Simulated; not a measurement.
A self-consistent single point of NaI (Fm-3m, 2 atoms in the cell) with the unnamed code.

Level of theory: PBE0 (plane waves, PAW; the unnamed code).

```
NaI
1.0
    0.00000     3.21866     3.21866
    3.21866     0.00000     3.21866
    3.21866     3.21866     0.00000
Na I
1 1
Direct
  0.00000   0.00000   0.00000
  0.50000   0.50000   0.50000
```

Reference input (self-consistent single point, DFT, PBE0, plane waves, default PAW files): basis.ecutwfc = 30.9 Ry; kpoints.mp_grid.grid = 6 6 6; hamiltonian.xc = pbe0; hamiltonian.pseudopotentials = {kind: paw}, with the files named one by one; scf.occupations.method = gaussian; scf.occupations.width = 0.0037 Ry. This run's input differs from it in these lines:

Input for the unnamed code:
```diff
@@ -10,3 +10,3 @@
 basis:
-  ecutwfc: 30.9 Ry
+  ecutwfc: 18.4 Ry
 kpoints:
```

Output, abridged:

```
   [... inner SCF lines left out ...]
SCF 1 stopped early in 3 iterations: F = -9000.474465 eV  dr2 = 1.39e-4
Functional: x = 0.75 pbe(κ = 0.804, μ = 0.2195149727645171) + 0.25 exact, c = pbe(β = 0.06672455060314922)
Exchange kernel: α = 0.2500, full range, Wigner–Seitz truncation, v(0) = 20523.4401 eV·Å³, q-mesh 6×6×6, nearest image of the exchange supercell L = 27.31 Å, …
SCF 2 stopped early in 5 iterations: F = -9004.746693 eV  dr2 = 8.87e-7
hybrid outer 1: dexx = +3.673e-3 eV, tail = 1.65e-5 eV
Exchange kernel: α = 0.2500, full range, Wigner–Seitz truncation, v(0) = 20523.4401 eV·Å³, q-mesh 6×6×6, nearest image of the exchange supercell L = 27.31 Å, …
SCF 3 converged in 3 iterations: F = -9004.746694 eV  dr2 = 5.93e-9
hybrid outer 2: dexx = +1.786e-7 eV, tail = 2.83e-8 eV, Δε = 3.25e-3 eV (about 2.02e-4 eV left of the loop's levels)
hybrid SCF converged: 2 outer / 8 inner (+3 warm-up), last move |dexx| = 1.79e-7 eV, tail = 2.83e-8 eV
Stability not checked (fock_operator)
Free energy (F): -9004.746694 eV
Frozen-core exchange: fock
Internal energy: -9004.746694 eV  (E = F + TS)
E sigma→0 (E₀):  -9004.746694 eV
Fermi energy:    4.790578 eV
--- Forces (eV/Å), atoms counted from 1 ---
  atom   1  Na     0.00000000    -0.00000000    -0.00000000
  atom   2  I      0.00000000    -0.00000000    -0.00000000
--- Stress (GPa, compression-positive) ---
        0.177338       0.000000      -0.000000
        0.000000       0.177338      -0.000000
       -0.000000      -0.000000       0.177338
  P = ⅓ Tr σ = 0.1773 GPa (1.773 kbar)
  The stress holds the Pulay correction. Without it, at fixed plane waves, as pw.x and ABINIT print it: P = -25.1107 GPa
```

The run converged, with 11 iterations in all over 3 SCF loops. Against the reference run the free energy rises by 699 meV/atom, the pressure goes from 0.35 to 0.18 GPa and the gap on the mesh goes from 5.390 to 5.363 eV.

The starting cell comes from a database of computed structures (which also holds hypothetical and non-ambient phases and stackings), without a prior relaxation at this level. Spin-orbit coupling is off. The unnamed code's pressure includes its estimate of the finite-basis (Pulay) stress. Without the estimate this run gives -25.11 GPa. The cutoff lies below the one recommended for these files.
